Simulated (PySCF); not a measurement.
Gas-phase reaction: CH4 + C5H8 (cyclic) ⇌ 6 CH2

Energies from PySCF (xtb for GFN2), thermal terms from the rigid-rotor harmonic-oscillator model, ideal gas at 1 bar. Table values come from the NASA 1993 polynomials. † marks an energy on the PBE0/def2-TZVP geometry and frequencies; other levels use their own. 6-31G* has spherical d functions here. Open shells (unrestricted): CH2 (multiplicity 3); the rest are closed-shell singlets. GFN2 has no spin-polarisation term. B3LYP is the form with VWN-RPA correlation. The harmonic model lacks anharmonicity and excited electronic states, which grow with temperature; levels with a mode under 35 cm⁻¹ are left out. The table's entry may be an old estimate for C5H8 (cyclic), CH2 (not checked at source).

ΔH° and ΔS° at 298 K: table 2373 kJ, 689 J/K; B3LYP/6-31G* 2368 kJ, 696 J/K; BLYP/def2-TZVP† 2303 kJ, 696 J/K; GFN2-xTB 3309 kJ, 692 J/K; HF/6-31G* 1561 kJ, 700 J/K; HF/def2-TZVP† 1539 kJ, 696 J/K.

Question: With the heat capacities included, give log10 K at 600, 800, 1400, 1600, 2000 K for each.

Answer: 
| T (K) | table | B3LYP/6-31G* | BLYP/def2-TZVP† | GFN2-xTB | HF/6-31G* | HF/def2-TZVP† |
|---|---|---|---|---|---|---|
| 600 | -169.9 | -169.1 | -163.5 | -251.2 | -98.5 | -96.9 |
| 800 | -117.9 | -117.1 | -112.9 | -178.7 | -64.1 | -63.0 |
| 1400 | -51.1 | -50.5 | -48.2 | -85.8 | -20.0 | -19.6 |
| 1600 | -40.0 | -39.5 | -37.5 | -70.4 | -12.7 | -12.5 |
| 2000 | -24.6 | -24.2 | -22.6 | -48.9 | -2.6 | -2.6 |
Ten kJ in ΔG° is worth 0.87 decades in K at 600 K and 0.26 at 2000 K. Holding ΔH° and ΔS° at their 298 K values would give -26.0 (table), -25.5 (B3LYP/6-31G*), -23.8 (BLYP/def2-TZVP†) at 2000 K.
